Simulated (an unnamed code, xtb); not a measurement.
One start, two levels: In(Me)3(NH3), reference geometry (rough xTB geometry).

```xyz
17

In    -0.0662    -0.0305     0.5001
C     -2.2595     0.3867     0.4156
H     -2.5753     0.5664    -0.6098
H     -2.5073     1.2666     1.0069
H     -2.8277    -0.4568     0.8038
C      1.3506     1.6270     0.9802
H      0.8137     2.5184     1.3017
H      1.9533     1.8840     0.1103
H      2.0248     1.3287     1.7819
C      0.6408    -2.1442     0.6481
H     -0.0800    -2.7502     1.1940
H      1.5952    -2.1971     1.1697
H      0.7674    -2.5790    -0.3406
N      0.2593     0.1274    -1.9759
H      1.2461     0.1448    -2.2112
H     -0.1693     0.9749    -2.3332
H     -0.1662    -0.6671    -2.4415
```
Charge 0, spin multiplicity 1.

With GFN2-xTB as run in xtb the first stationary point (minimum) lies 0.86 kcal/mol below the start; the intended bonds are there, in a shape that is trigonal monopyramidal, N at the apex; point group C3.

Q: What does PBE0/def2-TZVP with def2 ECPs, restricted (unnamed code) give from the same start?

A: The same connectivity: the first stationary point (minimum) lies 2.12 kcal/mol below the start; the intended bonds are there, in a shape that is trigonal monopyramidal, N at the apex; point group C3.
Bonds (Å): In1–C2 2.180, In1–C6 2.180, In1–C10 2.180, In1–N14 2.445, C2–H3 1.093, C2–H4 1.093, C2–H5 1.093, C6–H7 1.093, C6–H8 1.093, C6–H9 1.093, C10–H11 1.093, C10–H12 1.093, C10–H13 1.093, N14–H15 1.013 (the first ones only); angles (°): C2–In1–C6 118.9, C2–In1–C10 118.9, C2–In1–N14 96.2, C6–In1–C10 118.9, C6–In1–N14 96.2, C10–In1–N14 96.2, In1–C2–H3 111.4, In1–C2–H4 110.4, In1–C2–H5 111.5, H3–C2–H4 107.4, H3–C2–H5 108.5, H4–C2–H5 107.4, In1–C6–H7 111.5, In1–C6–H8 111.4 (the first ones only).  Bonds are judged by distance (1.2 times the sum of covalent radii, 1.32 for bridging hydrogen, 1.5 where pieces are held stiffly; atoms across a flat four-ring of two O, N, S or halogen bridges, and doubly bridged s-block atoms, are not joined).
